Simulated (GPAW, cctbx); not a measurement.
# ScAu: what bonding does to one electron reflection, worked out

ScAu, Pm-3m (no. 221), a = 3.4093 Å, b = 3.4093 Å, c = 3.4093 Å, α = 90.00°, β = 90.00°, γ = 90.00°.

```
atom  mult.    x    y    z
 Au1      1  1/2  1/2  1/2
 Sc1      1    0    0    0
```

The structure was built from the caesium chloride structure type, with a starting volume within about 10 % of a database entry's, and then relaxed; it need not be the stable form.

A DFT run (GPAW, PBE, 450 eV, 7×7×7 k-points, Fermi–Dirac width 0.1 eV) gives the static X-ray structure factor of 010 as 54.764 e for the conventional cell; superposed free atoms give 54.846 e. **Problem.** Find the Fourier component V of the crystal potential and the two-beam extinction distance at 80 kV in both cases.

**1. Geometry**

The cell volume is Ω = 39.63 Å³ and d(010) = 3.4093 Å, so g = 1/d = 0.2933 Å⁻¹.

**2. The nuclei**

Electrons feel nuclei as well as electrons, so the nuclear charges are summed with the same phases.

Phase sums Σ exp(2πi h·x), turned so that the total is real and positive: Au +1.000, Sc -1.000. Then F_Z = 79 × (+1.000) + 21 × (-1.000) = 58.00 e. The electron term has the same sign for this reflection.

**3. Mott–Bethe**

Poisson's equation, term by term, gives V = (e/4πε₀)(F_Z − F)/(πΩg²), with e/4πε₀ = 14.3996 V Å.

The prefactor is 14.3996 × 3.4093²/(π × 39.63) = 1.34446 V per electron. Free atoms: (58.00 − 54.846) × 1.34446 = 4.240 V. Crystal: (58.00 − 54.764) × 1.34446 = 4.351 V. F changes by -0.15 % and V by +2.6 %: the same 0.08 e is measured against F_Z − F = 3.2 e in place of F = 54.8 e.

**4. Extinction distance**

In the two-beam case ξ = 1/(λU) with U = 2γm₀eV/h², that is ξ = 150.41 V Å²/(γλV).

At 80 kV, λ = 0.04176 Å and γ = 1.1566. Free atoms: ξ = 734 Å. Crystal: ξ = 716 Å. The thickness fringes go as sin²(πt/ξ), so the two patterns slip by a quarter of a period when t|1/ξ₁ − 1/ξ₀| = 1/4, at t ≈ 706 nm. Thermal motion, absorption and many-beam coupling, left out here, change a real pattern.

**5. Answer**

V(010) is 4.35 V against 4.24 V, and ξ is 716 against 734 Å. Limits: static atoms, two beams.

Run times and hardware (ScAu), all on 1 thread of Intel Xeon at 2.80GHz (Skylake/Cascade Lake), shared host:

| program | run | level | atoms | k-mesh | cutoff | wall time |
| --- | --- | --- | --- | --- | --- | --- |
| GPAW | relaxation | PBE | 2 | 6×6×6 | 570 eV | 35 s |
| GPAW | SCF and density | PBE | 2 | 7×7×7 | 450 eV | 18 s |
| cctbx | structure factors | – | – | – | – | 0.44 s |

Each time is that of one step. Some steps read the files of earlier runs, which need not all be listed here.

[Outputs are excerpts: Python notices, other lines and further rows are left out; steps that failed or that the build refused (PBEsol, TPSS) are not shown.]

[Logs are printed without paths, hosts, clocks, repeated set-up lines and the standing remarks that a program may print on its own settings, such as how far it seeks lower states.]
